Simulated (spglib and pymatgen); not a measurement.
Simulated powder pattern, Cu Kα, λ = 1.54184 Å (kinematic, ideal powder, no thermal factors, no anomalous dispersion; the 14 strongest lines at most, above 1 %, up to 2θ = 90°):

```
2θ (°)  I/Imax (%)
------  ----------
15.63           26
22.33           15
29.90          100
31.56           18
31.67           34
37.44           39
37.54           92
39.87           34
42.52           28
51.79           17
57.93           21
59.70           20
61.23           18
75.60           19
```

Question: To which candidate does the pattern belong?
A) SrPd, Cmcm (No. 63), a = 4.2523 Å, b = 11.3394 Å, c = 4.5218 Å, α = β = γ = 90.00°
B) SrPd2, Fd-3m, origin choice 1 (No. 227), a = b = c = 7.8712 Å, α = β = γ = 90.00°
C) SrO, Fm-3m (No. 225), a = b = c = 5.1676 Å, α = β = γ = 90.00°
D) GePd, Pnma (No. 62), a = 5.7836 Å, b = 3.5493 Å, c = 6.2961 Å, α = β = γ = 90.00°

Answer: A, SrPd, Cmcm (No. 63), a = 4.2523 Å, b = 11.3394 Å, c = 4.5218 Å, α = β = γ = 90.00°

Other candidates: SrPd2, DFT-relaxed, Materials Project mp-1558; GePd, DFT-relaxed, Materials Project mp-1424; SrO, DFT-relaxed, Materials Project mp-2472.

Structure: Materials Project mp-999143, relaxed with DFT. Analysis: spglib and pymatgen, 0.01 Å.
